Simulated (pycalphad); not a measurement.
## Phase fractions of Al-19.8W (at.%)

CALPHAD calculation (pycalphad, COST 507 light-alloy database (1999)), 1 atm. The data set is of 1999 and partly superseded. Amounts are mole fractions of atoms. Kinetics are ignored, which matters at the lower temperatures.

| T (K) | liquid | AL2W | AL7W3 | AL77W23 | AL4W | AL5W |
|---|---|---|---|---|---|---|
| 1750 | 1.000 | - | - | - | - | - |
| 1700 | 0.908 | - | 0.092 | - | - | - |
| 1650 | 0.799 | - | 0.201 | - | - | - |
| 1600 | 0.025 | - | - | - | 0.975 | - |
| 1550 | 0.015 | - | - | - | 0.985 | - |
| 1500 | 0.013 | - | - | - | 0.987 | - |
| 1450 | 0.012 | - | - | - | 0.988 | - |
| 1400 | 0.011 | - | - | - | 0.989 | - |
| 1350 | 0.011 | - | - | - | 0.989 | - |
| 1300 | 0.010 | - | - | - | 0.990 | - |
| 1250 | 0.010 | - | - | - | 0.990 | - |
| 1200 | 0.010 | - | - | - | 0.990 | - |
| 1150 | 0.010 | - | - | - | 0.990 | - |
| 1100 | - | - | - | - | 0.940 | 0.060 |
| 1050 | - | - | - | - | 0.940 | 0.060 |
| 1000 | - | - | - | - | 0.940 | 0.060 |
| 950 | - | - | - | - | 0.940 | 0.060 |
| 900 | - | - | - | - | 0.940 | 0.060 |
| 850 | - | - | - | - | 0.940 | 0.060 |
| 800 | - | - | - | - | 0.940 | 0.060 |
| 750 | - | - | - | - | 0.940 | 0.060 |
| 700 | - | - | - | - | 0.940 | 0.060 |
| 650 | - | - | - | - | 0.940 | 0.060 |
| 600 | - | - | - | - | 0.940 | 0.060 |
| 550 | - | - | - | - | 0.940 | 0.060 |
| 500 | - | - | - | - | 0.940 | 0.060 |

Database names, with the compositions (at.%) that they take in these runs: AL2W: Al 67 W 33; AL7W3: Al 70 W 30; AL77W23: Al 77 W 23; AL4W: Al 80 W 20; AL5W: Al 83 W 17.
